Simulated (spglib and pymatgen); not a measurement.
MnRe(PbO3)2 in C2/m

```cif
data_Mn6O36Pb12Re6
_chemical_formula_sum 'Mn6 Re6 Pb12 O36'
_space_group_name_H-M_alt 'C2/m'
_space_group_IT_number 12
_space_group_name_Hall '-C 2y'
_cell_length_a 18.09359
_cell_length_b 8.27875
_cell_length_c 5.72351
_cell_angle_alpha 90.000
_cell_angle_beta 108.313
_cell_angle_gamma 90.000
loop_
_atom_site_label
_atom_site_type_symbol
_atom_site_symmetry_multiplicity
_atom_site_Wyckoff_symbol
_atom_site_fract_x
_atom_site_fract_y
_atom_site_fract_z
_atom_site_occupancy
Mn1 Mn 2 a 0.00000 0.00000 0.00000 1
Mn2 Mn 4 i 0.33280 0.00000 0.32080 1
Re1 Re 2 b 0.00000 0.50000 0.00000 1
Re2 Re 4 i 0.16660 0.00000 0.66420 1
Pb1 Pb 4 h 0.50000 0.24490 0.50000 1
Pb2 Pb 8 j 0.16700 0.24940 0.19360 1
O1 O 4 g 0.00000 0.26630 0.00000 1
O2 O 4 i 0.24070 0.50000 0.05790 1
O3 O 4 i 0.23250 0.00000 0.44800 1
O4 O 8 j 0.33280 0.26370 0.35410 1
O5 O 4 i 0.07800 0.00000 0.36700 1
O6 O 4 i 0.09570 0.50000 0.27850 1
O7 O 4 i 0.44030 0.00000 0.23240 1
O8 O 4 i 0.10080 0.00000 0.86210 1
```

### Question
How many optical modes are there at Γ, of which symmetry, and which show in IR and Raman spectra?

### Answer
Point group 2/m, 30 atoms in the primitive cell, 90 modes. Γ = 24Ag + 18Bg + 18Au + 30Bu. Acoustic: Au + 2Bu. IR active: 17Au + 28Bu. Raman active: 24Ag + 18Bg. Silent: none. (Labels as in phonopy's character tables, standard setting.)

The structure is the DFT-relaxed one (GGA, GGA+U or r2SCAN) of Materials Project entry mp-1193019. Worked out with spglib and pymatgen to 0.01 Å.
